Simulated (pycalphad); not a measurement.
Computed with pycalphad from the COST 507 light-alloy database (1999), at 1 atm. The data set is of 1999 and partly superseded. Kinetics are ignored, which matters at the lower temperatures.

Molar enthalpy of Mg-6.4Li-1.17Al (at.%) in equilibrium (SER reference):

```
T (°C)  H (kJ/mol)        phases
------  ----------  ------------
777          29.56        liquid
737          28.20        liquid
697          26.84        liquid
657          25.49        liquid
637          24.81        liquid
617          17.77  hcp + liquid
597          15.73           hcp
577          15.10           hcp
537          13.87           hcp
497          12.66           hcp
457          11.46           hcp
417          10.29           hcp
377           9.13           hcp
337           7.99           hcp
297           6.86           hcp
257           5.63    hcp + ALLI
217           4.34    hcp + ALLI
177           3.15    hcp + ALLI
137           2.04    hcp + ALLI
97            0.98    hcp + ALLI
```

Cooling from 637 °C to 597 °C, across the freezing range, releases 9.1 kJ/mol, or 391 J/g. The slope is 34 J/(mol K) in the liquid and 31 J/(mol K) just below the solidus, where it includes any heat of precipitation. Liquidus 630 °C, solidus 607 °C. Changes were sought between steps of 20 K, so a narrower field can be missed.

Database names, with the compositions (at.%) that they take in these runs: ALLI: Li 50 Al 48 Mg 2.
